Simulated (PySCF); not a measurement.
Homolysis of single bonds, series Al I-H. Gas-phase values, no solvent. Strings in code marks are SMILES.

The highest occupied spin orbital from two functionals at the same geometries (PBE0-D3(BJ)/def2-TZVP), both in PySCF: PBE-D3(BJ)/def2-TZVP and ωB97X-D3(BJ)/def2-TZVP. 

| species | PBE-D3(BJ)/def2-TZVP (eV) |
|---|---|
| radical fragment (`[I][Al][I]`) | -5.35 |
| radical fragment (`[AlH][I]`) | -5.01 |
| radical fragment (`[AlH2]`) | -4.64 |

### Question
What does ωB97X-D3(BJ)/def2-TZVP give for each?

### Answer

- radical fragment (`[I][Al][I]`): -8.32
- radical fragment (`[AlH][I]`): -8.10
- radical fragment (`[AlH2]`): -7.75
Over these rows, drawn at random from the members with no instability flagged (it was tested for open shells, ions and some series alone), PBE minus ωB97X-D3(BJ): mean +3.06 eV, from +2.97 eV to +3.11 eV.
